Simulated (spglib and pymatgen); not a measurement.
# TbRh₃C in Pm-3m

Space group Pm-3m (No. 221); a = b = c = 4.155 Å, α = β = γ = 90.00°

```tsv
atom	site	symmetry	x	y	z
Tb	1a	m-3m	0.0000	0.0000	0.0000
Rh	3c	4/mm.m	0.0000	0.5000	0.5000
C	1b	m-3m	0.5000	0.5000	0.5000
```

The cell is strained by -3 % along [010]; perpendicular directions and fractional coordinates are kept.

Problem. What space group results, and how do the sites split?

Solution. Tetragonal, point group 4/mmm (order 16, from 48), Pearson symbol tP5. Geometry alone; nothing is said of energy. Sites in one of the equivalent settings:

Space group P4/mmm (No. 123); a = 4.155 Å, b = 4.155 Å, c = 4.031 Å, α = 90.00°, β = 90.00°, γ = 90.00°

```csv
atom,site,symmetry,x,y,z
Tb,1a,4/mmm,0.0000,0.0000,0.0000
Rh,2e,mmm.,0.0000,0.5000,0.5000
Rh,1c,4/mmm,0.5000,0.5000,0.0000
C,1d,4/mmm,0.5000,0.5000,0.5000
```

Structure: Materials Project mp-542103, relaxed with DFT. Worked out with spglib and pymatgen to 0.01 Å.
